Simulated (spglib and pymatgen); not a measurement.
CoSn₂ structure problem

```
CoSn2
1.0
   -3.15223     3.15223     2.72526
    3.15223    -3.15223     2.72526
    3.15223     3.15223    -2.72526
Co Sn
2 4
Direct
  0.25000   0.25000   0.00000
  0.75000   0.75000   0.00000
  0.16663   0.33337   0.50000
  0.83337   0.66663   0.50000
  0.33337   0.83337   0.16674
  0.66663   0.16663   0.83326
```

**Question.** Give the reciprocal lattice vectors (with 2π) and the volume of the Brillouin zone.

**Answer.** rows in 1/Å:
```
0.0000  0.9966  1.1528
0.9966  0.0000  1.1528
0.9966  0.9966  0.0000
```

Zone volume 2.290 Å⁻³.

**Question.** How many irreducible k-points remain of a Γ-centred 12×12×12 mesh, with time reversal?

**Answer.** 163 of 1728.

The structure is the DFT-relaxed one (GGA, GGA+U or r2SCAN) of Materials Project entry mp-20155. Worked out with spglib and pymatgen to 0.01 Å.
